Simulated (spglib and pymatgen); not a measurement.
## Cr₂WO₆ in P4₂/mnm

Space group P4₂/mnm (No. 136); a = b = 4.5924 Å, c = 8.8581 Å, α = β = γ = 90.00°

```json
[
 {"atom": "Cr", "site": "4e", "symmetry": "2.mm", "x": "0.0000", "y": "0.0000", "z": "0.1649"},
 {"atom": "W", "site": "2b", "symmetry": "m.mm", "x": "0.0000", "y": "0.0000", "z": "0.5000"},
 {"atom": "O", "site": "4g", "symmetry": "m.2m", "x": "0.2998", "y": "0.2998", "z": "0.5000"},
 {"atom": "O", "site": "8j", "symmetry": "..m", "x": "0.3035", "y": "0.3035", "z": "0.1608"}
]
```

### Question
Do the factor-group analysis of the Γ-point phonons.

### Answer
Point group 4/mmm, 18 atoms in the primitive cell, 54 modes. Γ = 4A1g + 2A2g + 2B1g + 4B2g + 6Eg + A1u + 5A2u + 5B1u + B2u + 9Eu. Acoustic: A2u + Eu. IR active: 4A2u + 8Eu. Raman active: 4A1g + 2B1g + 4B2g + 6Eg. Silent: 2A2g + A1u + 5B1u + B2u. (Labels as in phonopy's character tables, standard setting.)

Structure: Materials Project mp-19894, relaxed with DFT. By spglib and pymatgen, symprec 0.01 Å.
